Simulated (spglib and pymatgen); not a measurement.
Space group I4/mmm (No. 139); a = 4.079 Å, b = 4.079 Å, c = 22.749 Å, α = 90.00°, β = 90.00°, γ = 90.00°

| atom | site | symmetry | x | y | z |
|---|---|---|---|---|---|
| Sr | 2a | 4/mmm | 0.0000 | 0.0000 | 0.0000 |
| Sr | 4e | 4mm | 0.0000 | 0.0000 | 0.1518 |
| Fe | 4e | 4mm | 0.0000 | 0.0000 | 0.4246 |
| Cl | 4e | 4mm | 0.0000 | 0.0000 | 0.2952 |
| O | 8g | 2mm. | 0.0000 | 0.5000 | 0.0776 |

**Question.** Compute the powder pattern for Cu Kα radiation (λ = 1.54184 Å).

**Answer.** Simulated powder pattern, Cu Kα, λ = 1.54184 Å (kinematic, ideal powder, no thermal factors, no anomalous dispersion; the 30 strongest lines at most, above 1 %, up to 2θ = 90°):

```tsv
2θ (°)	d (Å)	I/Imax (%)	hkl
7.77	11.375	27	(002)
15.58	5.687	6.9	(004)
22.14	4.015	6.7	(101)
23.46	3.792	1.5	(006)
24.78	3.592	2.4	(103)
29.41	3.037	11	(105)
31.00	2.884	57	(110)
35.31	2.542	100	(107)
39.24	2.296	16	(116)
44.42	2.040	36	(200)
45.16	2.008	1.5	(202)
47.35	1.920	1.5	(204)
47.99	1.896	3.5	(0 0 12)
50.17	1.818	1.9	(211)
50.83	1.796	1.2	(206)
54.17	1.693	4.1	(215)
56.64	1.625	5.6	(0 0 14)
57.29	1.608	4.3	(1 0 13)
57.97	1.591	44	(217)
58.24	1.584	2.6	(1 1 12)
64.62	1.442	11	(220)
65.99	1.416	8.4	(1 1 14)
67.45	1.389	4.5	(2 0 12)
73.40	1.290	9.3	(310)
74.69	1.271	9.3	(2 0 14)
75.24	1.263	4.0	(2 1 13)
75.84	1.254	9.7	(307)
78.29	1.221	3.7	(316)
84.29	1.149	3.1	(1 0 19)
84.39	1.148	2.3	(2 2 12)
```

Coordinates from mp-1103214 of the Materials Project (computed, not measured). (spglib and pymatgen; tolerance 0.01 Å.)
